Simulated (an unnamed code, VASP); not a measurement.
## Ta5Ti3N8 (random alloy of the rock-salt TiN-TaN line, x = 0.625): VASP beside the unnamed code

One calculation is typed for both programs; each brings its own data sets. How far apart do they land? Of the first pair: The structure shown is the start of the unnamed-code relaxation below; VASP solves that cell, so the two are compared at the walk's first step.

Method: plane waves, with VASP 6.6.1 beside it; PBE, in the unnamed code.

**1. The structure**

The cell holds 64 atoms: 12 Ti, 32 N and 20 Ta. Cell: a = 8.713 Å, b = 8.713 Å, c = 8.713 Å, α = 90.0°, β = 90.0°, γ = 90.0°. It derives from TiN (rock-salt TiN-TaN), repeated 2×2×2. Rock-salt TiN-TaN: 64 atoms, 20 of 32 Ti sites given to Ta at random, cell and internal coordinates interpolated linearly between the end members (Vegard's rule); (so at first; earlier steps may have moved the atoms), displaced by a Gaussian of 0.02 A. Lattice constants are starting values near those of PBE.

Coordinates:

```xyz
64
Lattice="8.7125 0.0000 0.0000 0.0000 8.7125 0.0000 0.0000 0.0000 8.7125" Properties=species:S:1:pos:R:3 pbc="T T T"
Ti    0.0325    8.7003    8.7020
Ti    8.6986    2.1702    6.5206
Ti    0.0024    4.3686    0.0060
Ti    8.7083    6.5461    2.1949
Ti    2.2021    6.5381    4.3488
Ti    4.3494    0.0009    8.7001
Ti    6.5098    0.0110    6.5502
Ti    4.3501    6.4857    2.1989
Ti    6.5317    4.3539    2.1785
Ti    6.5393    6.5284    0.0099
Ti    4.3571    6.5298    6.5610
Ti    6.5089    4.3625    6.5445
N     2.1567    0.0173    8.6665
N     2.1732    2.2074    2.1369
N     8.6905    8.7090    2.1605
N     0.0229    2.1962    0.0100
N     2.1594    8.7072    4.3669
N     2.1612    2.1647    6.5341
N     0.0148    8.7087    6.5166
N     8.6998    2.1820    4.3982
N     2.1711    4.3334    8.7055
N     2.1968    6.5401    2.1958
N     8.7066    4.3660    2.1766
N     8.6845    6.5054    8.7024
N     2.1377    4.3502    4.3728
N     2.1741    6.5381    6.5426
N     0.0076    4.3587    6.5569
N     8.6997    6.5428    4.3578
N     6.5483    8.7035    0.0245
N     6.5378    2.1929    2.1590
N     4.3625    0.0169    2.1610
N     4.3239    2.2005    0.0082
N     6.5738    8.6753    4.3810
N     6.5516    2.1745    6.5223
N     4.3438    0.0105    6.5115
N     4.3542    2.1955    4.3712
N     6.5467    4.3609    0.0137
N     6.5781    6.5432    2.1761
N     4.3338    4.3459    2.1582
N     4.3528    6.5541    0.0043
N     6.5524    4.4068    4.3513
N     6.5286    6.5480    6.5280
N     4.3821    4.3541    6.5220
N     4.3548    6.5576    4.3637
Ta    0.0349    2.1629    2.1845
Ta    2.1717    8.7048    2.2008
Ta    2.1790    2.1898    8.6905
Ta    0.0180    8.6988    4.3538
Ta    2.1558    0.0047    6.5676
Ta    2.1631    2.2120    4.3573
Ta    2.1631    4.3813    2.1884
Ta    2.2008    6.5648    0.0437
Ta    0.0032    4.3738    4.3625
Ta    0.0046    6.5496    6.5299
Ta    2.1821    4.3586    6.5210
Ta    4.3644    2.1900    2.1563
Ta    6.5291    0.0006    2.1507
Ta    6.5413    2.1519    8.7117
Ta    4.3557    8.6970    4.3817
Ta    4.3888    2.1849    6.5104
Ta    6.5504    2.1791    4.3525
Ta    4.3669    4.3590    0.0016
Ta    4.4001    4.3184    4.3433
Ta    6.5456    6.5392    4.3618
```

**2. The unnamed code: relaxation, PBE**

The unnamed code runs on its default PAW (the set named soft_2) files.

The two programs are compared at the cell with which this relaxation starts, whose forces are those of its first step.

input.yaml reads:

```yaml
crystal:
  lattice:
    - [8.7125, 0.0, 0.0]
    - [0.0, 8.7125, 0.0]
    - [0.0, 0.0, 8.7125]
  atoms:
    - { symbol: Ti, position: [0.00373, 0.9986, 0.99879] }
    - { symbol: "N", position: [0.24754, 0.00199, 0.99472] }
    - { symbol: Ta, position: [0.00401, 0.24825, 0.25073] }
    - { symbol: "N", position: [0.24943, 0.25336, 0.24527] }
    - { symbol: Ta, position: [0.24926, 0.99912, 0.2526] }
    - { symbol: "N", position: [0.99748, 0.9996, 0.24798] }
    - { symbol: Ta, position: [0.2501, 0.25134, 0.99747] }
    - { symbol: "N", position: [0.00263, 0.25207, 0.00115] }
    - { symbol: Ta, position: [0.00207, 0.99843, 0.49972] }
    - { symbol: "N", position: [0.24785, 0.99939, 0.50122] }
    - { symbol: Ti, position: [0.99841, 0.24909, 0.74842] }
    - { symbol: "N", position: [0.24806, 0.24846, 0.74997] }
    - { symbol: Ta, position: [0.24744, 0.00054, 0.75381] }
    - { symbol: "N", position: [0.0017, 0.99956, 0.74796] }
    - { symbol: Ta, position: [0.24828, 0.25389, 0.50012] }
    - { symbol: "N", position: [0.99854, 0.25044, 0.50482] }
    - { symbol: Ti, position: [0.00028, 0.50142, 0.00069] }
    - { symbol: "N", position: [0.24919, 0.49738, 0.9992] }
    - { symbol: Ti, position: [0.99952, 0.75135, 0.25193] }
    - { symbol: "N", position: [0.25214, 0.75066, 0.25203] }
    - { symbol: Ta, position: [0.24827, 0.50288, 0.25118] }
    - { symbol: "N", position: [0.99932, 0.50112, 0.24983] }
    - { symbol: Ta, position: [0.2526, 0.75349, 0.00502] }
    - { symbol: "N", position: [0.99679, 0.74668, 0.99884] }
    - { symbol: Ta, position: [0.00037, 0.50201, 0.50072] }
    - { symbol: "N", position: [0.24536, 0.4993, 0.5019] }
    - { symbol: Ta, position: [0.00053, 0.75175, 0.74949] }
    - { symbol: "N", position: [0.24954, 0.75043, 0.75094] }
    - { symbol: Ta, position: [0.25046, 0.50027, 0.74846] }
    - { symbol: "N", position: [0.00087, 0.50028, 0.75259] }
    - { symbol: Ti, position: [0.25275, 0.75043, 0.49914] }
    - { symbol: "N", position: [0.99853, 0.75097, 0.50018] }
    - { symbol: Ti, position: [0.49921, 0.0001, 0.99858] }
    - { symbol: "N", position: [0.7516, 0.99897, 0.00281] }
    - { symbol: Ta, position: [0.50093, 0.25136, 0.24749] }
    - { symbol: "N", position: [0.75039, 0.2517, 0.24781] }
    - { symbol: Ta, position: [0.74939, 7.0e-05, 0.24685] }
    - { symbol: "N", position: [0.50072, 0.00194, 0.24803] }
    - { symbol: Ta, position: [0.7508, 0.24699, 0.99991] }
    - { symbol: "N", position: [0.49629, 0.25257, 0.00094] }
    - { symbol: Ta, position: [0.49994, 0.99822, 0.50292] }
    - { symbol: "N", position: [0.75452, 0.99573, 0.50284] }
    - { symbol: Ta, position: [0.50374, 0.25078, 0.74725] }
    - { symbol: "N", position: [0.75198, 0.24958, 0.74861] }
    - { symbol: Ti, position: [0.74718, 0.00126, 0.75182] }
    - { symbol: "N", position: [0.49857, 0.0012, 0.74737] }
    - { symbol: Ta, position: [0.75184, 0.25011, 0.49957] }
    - { symbol: "N", position: [0.49977, 0.25199, 0.50172] }
    - { symbol: Ta, position: [0.50122, 0.50032, 0.00018] }
    - { symbol: "N", position: [0.75142, 0.50053, 0.00157] }
    - { symbol: Ti, position: [0.49929, 0.74441, 0.25238] }
    - { symbol: "N", position: [0.75502, 0.75101, 0.24977] }
    - { symbol: Ti, position: [0.74969, 0.49973, 0.25004] }
    - { symbol: "N", position: [0.49742, 0.49881, 0.24771] }
    - { symbol: Ti, position: [0.75057, 0.74932, 0.00114] }
    - { symbol: "N", position: [0.4996, 0.75226, 0.00049] }
    - { symbol: Ta, position: [0.50503, 0.49565, 0.49851] }
    - { symbol: "N", position: [0.75207, 0.5058, 0.49943] }
    - { symbol: Ti, position: [0.5001, 0.74948, 0.75306] }
    - { symbol: "N", position: [0.74934, 0.75156, 0.74927] }
    - { symbol: Ti, position: [0.74708, 0.50072, 0.75116] }
    - { symbol: "N", position: [0.50297, 0.49975, 0.74858] }
    - { symbol: Ta, position: [0.75129, 0.75055, 0.50064] }
    - { symbol: "N", position: [0.49983, 0.75266, 0.50085] }
kpoints:
  mp_grid: { grid: [2, 2, 2] }
hamiltonian:
  xc: pbe
scf:
  occupations: { method: fermi_dirac, width: 0.1 }
output:
  forces: true
relax:
  f_tol: 0.04
  max_steps: 150
  cell: {}
```

Started as:

```sh
$ dft run input.yaml --threads 4 --pin off --max-ram 8192MiB --backend cpu --events-out ev --progress --plain --runs-dir out
```

Numbers of over 12 decimals in the logs are rounded to 6 here.

Output:

```text
Engine: dft, aarch64-unknown-linux-gnu
Pseudopotentials: kind: paw
Pseudopotential: Ti, paw, valence charge 12, recommended cutoff 420 eV (normal), Ti.paw
Pseudopotential: N, paw, valence charge 5, recommended cutoff 420 eV (normal), N.paw
Pseudopotential: Ta, paw, valence charge 13, recommended cutoff 420 eV (normal), Ta.paw
Functional definition: PBE
  parameter kappa = 0.804
  parameter beta = 0.066725
  exchange = pbe_x(kappa = kappa, mu = beta*pi^2/3)
  correlation = pbe_c(beta = beta)
Crystal: 64 atoms, lattice volume = 661.345 Å³
Basis set: ecut = 420 eV, 12965 PW (Γ), exchange–correlation on 120×120×120 points (8 copies of the dense FFT grid, shifted against one another)
Bands: 346, of which v1, the nominal top of the filled ones, is band 282 counted from 1 (281 counted from 0)
Symmetry: 1 space group operations
Space group: P1 (ITA 1), of the structure as read, at distance tolerance 8.7e-5 Å
k-points: 8
Non-local potential: Ti, projectors of the file, l = 0: 3, l = 1: 2, l = 2: 3, l = 3: 1
Non-local potential: N, projectors of the file, l = 0: 2, l = 1: 2, l = 2: 1
Non-local potential: Ta, projectors of the file, l = 0: 3, l = 1: 2, l = 2: 2, l = 3: 1
PAW form: soft (Blöchl's): semilocal exchange-correlation on the pseudo side does not see the compensation charge
PAW one-centre angular grid: Ti, 590 points (default); XC on 64 Gauss nodes
PAW one-centre angular grid: N, 110 points (default); XC on 64 Gauss nodes
PAW one-centre angular grid: Ta, 590 points (default); XC on 64 Gauss nodes
Initial density: superposition of atomic densities (neutral atoms: chi_scale 0, normalization atom), corrected by the library's trained network
Initial wavefunctions: pseudopotential atomic-orbital guess
Functional: x = pbe(κ = 0.804, μ = 0.219515), c = pbe(β = 0.066725)
SCF iter   1: F=—  HF=-241005.377190 eV  |F-HF|=—  |Δ(HF+E_count)|=         —  Δρ=6.33e-3  dr2=8.88e-1  ethr=1.77e-3  ⟨swp⟩=5.0  Hψ=10319  notcnv=0
preconditioner: auto → Kerker (q_TF=auto, 2.657 Å⁻¹)  [metal: Δε(μ)=0.006 eV  Ē_g=9.057 eV  σ=0.100 eV  W_gap=0.01  n_scr=202 (ndim 8)  ℏωp=25.3 eV  f_vac=0.000  D(μ)=27.40/eV (n_scr^D=250)]
SCF iter   2: F=—  HF=-241005.334687 eV  |F-HF|=—  |Δ(HF+E_count)|=   4.25e-2  Δρ=3.24e-3  dr2=3.24e-1  ethr=1.57e-4  ⟨swp⟩=1.1  Hψ=3186  notcnv=0
SCF iter   3: F=—  HF=-241005.314814 eV  |F-HF|=—  |Δ(HF+E_count)|=   1.99e-2  Δρ=7.13e-4  dr2=2.00e-2  ethr=5.74e-5  ⟨swp⟩=1.6  Hψ=2803  notcnv=0
SCF iter   4: F=—  HF=-241005.312711 eV  |F-HF|=—  |Δ(HF+E_count)|=   2.10e-3  Δρ=2.97e-4  dr2=2.04e-3  ethr=3.54e-6  ⟨swp⟩=1.8  Hψ=2840  notcnv=0
SCF iter   5: F=—  HF=-241005.312427 eV  |F-HF|=—  |Δ(HF+E_count)|=   2.85e-4  Δρ=9.61e-5  dr2=7.12e-5  ethr=3.62e-7  ⟨swp⟩=2.0  Hψ=3582  notcnv=0
SCF iter   6: F=—  HF=-241005.313370 eV  |F-HF|=—  |Δ(HF+E_count)|=   9.43e-4  Δρ=3.04e-5  dr2=1.02e-5  ethr=1.26e-8  ⟨swp⟩=2.0  Hψ=5042  notcnv=0
SCF iter   7: F=—  HF=-241005.313370 eV  |F-HF|=—  |Δ(HF+E_count)|=   1.60e-7  Δρ=6.77e-6  dr2=4.30e-7  ethr=1.82e-9  ⟨swp⟩=2.2  Hψ=3607  notcnv=0
SCF iter   8: F=-241005.313370 eV  HF=-241005.313370 eV  |F-HF|=5.55e-8  |Δ(HF+E_count)|=   6.15e-8  Δρ=2.31e-6  dr2=7.19e-8  ethr=1.77e-11  ⟨swp⟩=4.0  Hψ=8575  notcnv=0
SCF 1 converged in 8 iterations: F = -241005.313370 eV  dr2 = 7.19e-8
  greatest PAW one-centre occupation: 0.999 electrons in one spin orbital (limit 2), on the Ta atom at site 12 (counted from 0), in its partial waves of l = 0
relax step   1: F+E_penalty+E_count = -241005.31336981 eV  Δ(F+E_penalty+E_count) = +0.000e0 eV  max|allowed force component| = 1.409e0 eV/Å  Δτ_max = 0.0000 Å  P = +2.129 GPa  Ω = 661.345 Å³  (8 SCF iters, dr2 threshold 1.00e-7 eV, accepted)
Crystal: 64 atoms, lattice volume = 665.996 Å³
Basis set: ecut = 420 eV, 13071 PW (Γ), exchange–correlation on 120×120×120 points (8 copies of the dense FFT grid, shifted against one another)
Initial density: handed on by an earlier stage of this run
Initial wavefunctions: those handed on with the density
iter 1 solved again at ethr=2.25e-4 eV; its pass at ethr=3.10e-3 eV (dr2=1.27e0 eV) is discarded
SCF iter   1: F=—  HF=-241006.231644 eV  |F-HF|=—  |Δ(HF+E_count)|=         —  Δρ=7.53e-3  dr2=1.26e0  ethr=2.25e-4  ⟨swp⟩=1.1  Hψ=11945  notcnv=0
preconditioner: auto → Kerker (q_TF=auto, 2.654 Å⁻¹)  [metal: Δε(μ)=0.026 eV  Ē_g=9.002 eV  σ=0.100 eV  W_gap=0.06  n_scr=202 (ndim 8)  ℏωp=25.3 eV  f_vac=0.000  D(μ)=26.73/eV (n_scr^D=250)]
SCF iter   2: F=—  HF=-241006.157712 eV  |F-HF|=—  |Δ(HF+E_count)|=   7.39e-2  Δρ=4.05e-3  dr2=4.80e-1  ethr=2.23e-4  ⟨swp⟩=1.0  Hψ=2768  notcnv=0
SCF iter   3: F=—  HF=-241006.110821 eV  |F-HF|=—  |Δ(HF+E_count)|=   4.69e-2  Δρ=7.25e-4  dr2=1.77e-2  ethr=8.51e-5  ⟨swp⟩=2.0  Hψ=2836  notcnv=0
SCF iter   4: F=—  HF=-241006.108542 eV  |F-HF|=—  |Δ(HF+E_count)|=   2.28e-3  Δρ=3.11e-4  dr2=1.55e-3  ethr=3.14e-6  ⟨swp⟩=2.0  Hψ=3489  notcnv=0
[...]
atom  12  N      0.00681231     0.00276218     0.00366341
  atom  13  Ta     0.00065176    -0.00368724    -0.00699307
  atom  14  N      0.00355939     0.00045327     0.00377406
  atom  15  Ta     0.00505562    -0.00112346    -0.00116029
  atom  16  N     -0.00013855    -0.00034724     0.00210051
  atom  17  Ti     0.00203179    -0.00201021    -0.00282997
  atom  18  N      0.00364145    -0.00284308    -0.00379337
  atom  19  Ti     0.00020409    -0.00031051     0.00338069
  atom  20  N     -0.00108700     0.00134294     0.00042274
  atom  21  Ta    -0.00070191    -0.00113559    -0.00423797
  atom  22  N      0.00213851    -0.00130624    -0.00191532
  atom  23  Ta    -0.00157723     0.00102080    -0.00311596
  atom  24  N      0.00229589    -0.00153261     0.00080518
  atom  25  Ta     0.00196884    -0.00216361     0.00284702
  atom  26  N     -0.00172283    -0.00121053     0.00334962
  atom  27  Ta     0.00103122    -0.00056660     0.00425693
  atom  28  N     -0.00605825    -0.00379690    -0.00091333
  atom  29  Ta    -0.00200197     0.00352709    -0.00537143
  atom  30  N      0.00206427     0.00252947    -0.00287984
  atom  31  Ti    -0.00038452     0.00039495     0.00192180
  atom  32  N     -0.00501355    -0.00001665     0.00408680
  atom  33  Ti     0.00082266     0.00006032    -0.00460555
  atom  34  N     -0.00010398     0.00165360     0.00426166
  atom  35  Ta     0.00505600     0.00355986     0.00069401
[...]
atom  57  Ta    -0.00713270    -0.00532739     0.00492334
  atom  58  N     -0.00076700     0.00629231    -0.00053121
  atom  59  Ti     0.00292448     0.00038933     0.00104059
  atom  60  N      0.00163797    -0.00132050    -0.00926575
  atom  61  Ti    -0.00062970    -0.00137522     0.00272863
  atom  62  N     -0.00363813    -0.00179980     0.00073420
  atom  63  Ta     0.00175375    -0.00267605    -0.00805226
  atom  64  N      0.00552492    -0.00076870     0.00325277
  max |Σ_I F_I| component: 3.03e-5 eV/Å
--- Stress (GPa, compression-positive) ---
       -0.021404      -0.000091      -0.000866
       -0.000091      -0.023604      -0.000496
       -0.000866      -0.000496      -0.020881
  P = ⅓ Tr σ = -0.0220 GPa (-0.220 kbar)
--- Relaxed structure (16 steps of the walk, 13 accepted, 2 SCFs on fresh bases) ---
  F+E_penalty+E_count = -241007.04958288 eV   max|allowed force component| = 1.217e-2 eV/Å   (the final SCF, on the basis selected at the relaxed cell)
  cell:  # Å, volume = 664.8069 Å³
    - [8.637047, 0.00126903, -0.0072614]
    - [0.00126903, 8.636739, -0.00243398]
    - [-0.0072614, -0.00243398, 8.912115]
  atoms:
    - { symbol: Ti, position: [-0.00295277, 0.995746, 0.987408] }
    - { symbol: N, position: [0.249747, 0.00031212, 1.011069] }
    - { symbol: Ta, position: [-0.00208872, 0.251249, 0.258942] }
    - { symbol: N, position: [0.250194, 0.250370, 0.234147] }
    - { symbol: Ta, position: [0.249666, 0.996742, 0.260907] }
    - { symbol: N, position: [1.000804, 0.997342, 0.238295] }
    - { symbol: Ta, position: [0.248931, 0.249568, 0.984244] }
    - { symbol: N, position: [-0.000187227, 0.249936, 0.00661498] }
    - { symbol: Ta, position: [-0.000657141, 0.999349, 0.490403] }
    - { symbol: N, position: [0.250424, 0.997350, 0.511986] }
    - { symbol: Ti, position: [0.996915, 0.249872, 0.765864] }
    - { symbol: N, position: [0.247389, 0.250340, 0.735868] }
    - { symbol: Ta, position: [0.249974, -0.00240016, 0.764188] }
    - { symbol: N, position: [-0.00246769, 1.003221, 0.743099] }
    - { symbol: Ta, position: [0.248795, 0.250981, 0.486189] }
    - { symbol: N, position: [1.000746, 0.250805, 0.512794] }
    - { symbol: Ti, position: [-0.00495387, 0.504619, -0.00944734] }
    - { symbol: N, position: [0.245855, 0.499557, 1.014903] }
    - { symbol: Ti, position: [0.996217, 0.748632, 0.252381] }
    - { symbol: N, position: [0.250470, 0.749719, 0.242580] }
    - { symbol: Ta, position: [0.247830, 0.503466, 0.263895] }
    - { symbol: N, position: [0.997418, 0.502672, 0.240915] }
    - { symbol: Ta, position: [0.248583, 0.750659, -0.00962282] }
    - { symbol: N, position: [0.997058, 0.750489, 1.007967] }
    - { symbol: Ta, position: [0.000176744, 0.501569, 0.490512] }
    - { symbol: N, position: [0.250286, 0.503772, 0.515439] }
    - { symbol: Ta, position: [-0.000983858, 0.750885, 0.762123] }
    - { symbol: N, position: [0.254355, 0.750722, 0.739379] }
    - { symbol: Ta, position: [0.250882, 0.503266, 0.764899] }
    - { symbol: N, position: [-0.00188737, 0.497829, 0.745323] }
    - { symbol: Ti, position: [0.251988, 0.749860, 0.485090] }
    - { symbol: N, position: [1.003813, 0.750403, 0.504547] }
    - { symbol: Ti, position: [0.503078, -0.00495484, 0.987932] }
    - { symbol: N, position: [0.750332, 0.998367, 0.00704542] }
    - { symbol: Ta, position: [0.501912, 0.249131, 0.264145] }
    - { symbol: N, position: [0.749538, 0.254336, 0.238608] }
    - { symbol: Ta, position: [0.750807, -0.00433991, 0.255730] }
    - { symbol: N, position: [0.499662, -0.00355579, 0.239479] }
    - { symbol: Ta, position: [0.751291, 0.250285, 0.986140] }
    - { symbol: N, position: [0.500280, 0.245867, 0.016989] }
    - { symbol: Ta, position: [0.501028, 0.997311, 0.490899] }
    - { symbol: N, position: [0.750027, 1.000387, 0.512815] }
    - { symbol: Ta, position: [0.502407, 0.250903, 0.767866] }
    - { symbol: N, position: [0.752198, 0.250707, 0.740134] }
    - { symbol: Ti, position: [0.750695, 0.000469247, 0.766814] }
    - { symbol: N, position: [0.503016, -0.000950081, 0.744235] }
    - { symbol: Ta, position: [0.751575, 0.249965, 0.491323] }
    - { symbol: N, position: [0.499479, 0.250604, 0.517982] }
    - { symbol: Ta, position: [0.502692, 0.502827, -0.010933] }
    - { symbol: N, position: [0.751846, 0.502517, 0.00352598] }
    - { symbol: Ti, position: [0.504108, 0.750628, 0.255337] }
    - { symbol: N, position: [0.749731, 0.747644, 0.243447] }
    - { symbol: Ti, position: [0.752764, 0.506950, 0.254079] }
    - { symbol: N, position: [0.502250, 0.502670, 0.238716] }
    - { symbol: Ti, position: [0.751278, 0.750422, -0.007187] }
    - { symbol: N, position: [0.502093, 0.752014, 0.00244586] }
    - { symbol: Ta, position: [0.500004, 0.503359, 0.487954] }
    - { symbol: N, position: [0.750069, 0.500296, 0.503426] }
    - { symbol: Ti, position: [0.503782, 0.751137, 0.760085] }
    - { symbol: N, position: [0.749029, 0.750504, 0.747195] }
    - { symbol: Ti, position: [0.751257, 0.500811, 0.762708] }
    - { symbol: N, position: [0.504609, 0.503373, 0.738155] }
    - { symbol: Ta, position: [0.749347, 0.750783, 0.493529] }
    - { symbol: N, position: [0.497338, 0.750314, 0.502672] }
```

Elapsed: 25 min, on 4 threads of Arm Neoverse N1, shared host; peak memory 5.1 GiB.

(Part 1 of 2 ends here.)

[Lines on the potential files, build, host, timing and source positions are cut from VASP's logs without a mark.]

[Logs are printed without paths, hosts, clocks, repeated set-up lines and the standing remarks that a program may print on its own settings, such as how far it seeks lower states.]

[Hosts, paths, dates, database ids (printed as entryN), source tags and the programs' standing remarks are cut or masked in the printed files.]

[VASP runs that did not converge can be left out without a line of their own.]
